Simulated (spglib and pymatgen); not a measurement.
Simulated powder pattern, Cu Kα, λ = 1.54184 Å (kinematic, ideal powder, no thermal factors, no anomalous dispersion; the 14 strongest lines at most, above 1 %, up to 2θ = 90°):

| 2θ (°) | I/Imax (%) |
|---|---|
| 14.70 | 3.7 |
| 32.14 | 2.2 |
| 38.62 | 100 |
| 44.77 | 59 |
| 45.14 | 28 |
| 65.18 | 17 |
| 65.47 | 32 |
| 78.40 | 22 |
| 78.93 | 11 |
| 82.81 | 15 |

Question: Pick the candidate that matches the pattern.
A. MnN, F-43m (No. 216), a = b = c = 4.2309 Å, α = β = γ = 90.00°
B. BN, R3m, hexagonal axes (No. 160), a = b = 2.5022 Å, c = 10.1188 Å, α = β = 90.00°, γ = 120.00°
C. Mn3Ge, Pm-3m (No. 221), a = b = c = 3.6515 Å, α = β = γ = 90.00°
D. Mn3N2, I4/mmm (No. 139), a = b = 2.8626 Å, c = 12.0507 Å, α = β = γ = 90.00°

Answer: D, Mn3N2, I4/mmm (No. 139), a = b = 2.8626 Å, c = 12.0507 Å, α = β = γ = 90.00°

Other candidates: MnN, DFT-relaxed, Materials Project mp-1009130; Mn3Ge, DFT-relaxed, Materials Project mp-20139; BN, DFT-relaxed, Materials Project mp-13150.

Structure: Materials Project mp-12857, relaxed with DFT. Analysis: spglib and pymatgen, 0.01 Å.
